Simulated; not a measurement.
Input and output of a self-consistent single point for CdSe (R3m, 2 atoms in the cell) (unnamed code).

Level of theory: LDA (PW92), default PAW files made with PBE (plane waves; the unnamed code).

```xyz
2
Lattice="0.0000 3.0401 3.0401 3.0401 0.0000 3.0401 3.0401 3.0401 0.0000" Properties=species:S:1:pos:R:3 pbc="T T T"
Cd     0.0289     0.0289     0.0289
Se     1.5201     1.5201     1.5201
```

Reference input (self-consistent single point, DFT, LDA (PW92), plane waves, default PAW files made with PBE): basis.ecutwfc = 420 eV; kpoints.mp_grid.grid = 7 7 7; hamiltonian.xc = lda; hamiltonian.pseudopotentials = {kind: paw} (the program's default PAW files); scf.occupations.method = fermi_dirac; scf.occupations.width = 0.01 eV. This run's input differs from it in these lines:

Input for the unnamed code:
```diff
@@ -9,3 +9,3 @@
 basis:
-  ecutwfc: 420.0
+  ecutwfc: 210.0
 kpoints:
```

The program printed (abridged):

```
SCF iter   1: F=—  HF=-13492.859573 eV  |F-HF|=—  |Δ(HF+E_count)|=         —  Δρ=8.34e-2  dr2=1.86e0  ethr=1.77e-3  ⟨swp⟩=4.8  Hψ=3764  notcnv=0
all-band conjugate gradients solve this SCF's bands
preconditioner: auto → none
SCF iter   2: F=—  HF=-13491.538202 eV  |F-HF|=—  |Δ(HF+E_count)|=    1.32e0  Δρ=1.74e-2  dr2=1.37e-1  ethr=1.77e-3  ⟨swp⟩=2.0  Hψ=2288  notcnv=0
SCF iter   3: F=—  HF=-13491.449012 eV  |F-HF|=—  |Δ(HF+E_count)|=   8.92e-2  Δρ=8.91e-3  dr2=2.04e-2  ethr=3.82e-4  ⟨swp⟩=2.8  Hψ=2063  notcnv=0
SCF iter   4: F=—  HF=-13491.436422 eV  |F-HF|=—  |Δ(HF+E_count)|=   1.26e-2  Δρ=2.59e-3  dr2=5.94e-3  ethr=5.66e-5  ⟨swp⟩=2.0  Hψ=1936  notcnv=0
SCF iter   5: F=—  HF=-13491.434302 eV  |F-HF|=—  |Δ(HF+E_count)|=   2.12e-3  Δρ=4.92e-4  dr2=9.12e-5  ethr=1.65e-5  ⟨swp⟩=2.0  Hψ=1540  notcnv=0
SCF iter   6: F=—  HF=-13491.434272 eV  |F-HF|=—  |Δ(HF+E_count)|=   3.06e-5  Δρ=5.46e-5  dr2=1.36e-6  ethr=2.53e-7  ⟨swp⟩=2.0  Hψ=1829  notcnv=0
SCF iter   7: F=-13491.434271 eV  HF=-13491.434271 eV  |F-HF|=4.22e-8  |Δ(HF+E_count)|=   9.53e-7  Δρ=7.37e-6  dr2=3.14e-8  ethr=2.78e-10  ⟨swp⟩=5.0  Hψ=4034  notcnv=0
SCF 1 converged in 7 iterations: F = -13491.434271 eV  dr2 = 3.14e-8
Free energy (F): -13491.434271 eV
Internal energy: -13491.434271 eV  (E = F + TS)
E sigma→0 (E₀):  -13491.434271 eV
Fermi energy:    7.250047 eV
--- Forces (eV/Å), atoms counted from 1 ---
  atom   1  Cd    -0.15627972    -0.15627972    -0.15627972
  atom   2  Se     0.15629734     0.15629734     0.15629734
--- Stress (GPa, compression-positive) ---
       -0.661561       0.654700       0.654700
        0.654700      -0.661561       0.654700
        0.654700       0.654700      -0.661561
  P = ⅓ Tr σ = -0.6616 GPa (-6.616 kbar)
  The stress holds the Pulay correction. Without it, at fixed plane waves, as pw.x and ABINIT print it: P = -171.4299 GPa
```

The run converged in 7 iterations. Against the reference run the free energy rises by 5.39 eV/atom, the pressure goes from -1.86 to -0.66 GPa, the largest force goes from 0.254 to 0.271 eV/Å and the gap on the mesh goes from 0.319 to 0.306 eV.

The starting cell has typed, rounded lattice constants, without a prior relaxation at this level. Its lattice was rescaled by up to half a per cent. One atom was moved a little off its site on purpose. The unnamed code's pressure includes its estimate of the finite-basis (Pulay) stress. Without the estimate this run gives -171.43 GPa. The cutoff lies below the one recommended for these files.
